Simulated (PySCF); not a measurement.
Gas-phase reaction: Si2H6 + SiF4 = 2 SiH3F + SiF2

Energies from PySCF, thermal terms from the rigid-rotor harmonic-oscillator model, ideal gas at 1 bar. † marks an energy on the PBE0/def2-TZVP geometry and frequencies; other levels use their own. CCSD(T) freezes the core. 6-31G* has spherical d functions here. All species are closed-shell singlets. B3LYP is the form with VWN-RPA correlation. CCSD(T) isn't extrapolated to the basis-set limit; its ΔH°(298 K) is 176.2 kJ in def2-SVP and 191.7 kJ in def2-TZVPP. The harmonic model lacks anharmonicity and excited electronic states, which grow with temperature; levels with a mode under 35 cm⁻¹ are left out. Internal rotation in Si2H6 is treated as a harmonic vibration of one conformer, which makes the entropy rough.

```
level                ΔE electronic, kJ  ΔH°(298 K), kJ  ΔS°(298 K), J/K  ΔG°(1400 K), kJ
-------------------  -----------------  --------------  ---------------  ---------------
B3LYP/6-31G*                       184             181              176              -47
CCSD(T)/def2-SVP†                  180             176              176              -52
CCSD(T)/def2-TZVPP†                195             192              176              -37
HF/def2-TZVP†                      186             182              176              -46
PBE/def2-TZVP†                     186             182              176              -46
PBE0/def2-QZVP†                    203             199              176              -29
PBE0/def2-SVP†                     204             200              176              -28
ωB97M-V/def2-TZVP†                 176             173              176              -56
ωB97X-V/def2-TZVP†                 196             193              176              -35
```
ΔH° is lowest at ωB97M-V/def2-TZVP† and highest at PBE0/def2-SVP†. No reference value is set beside these.
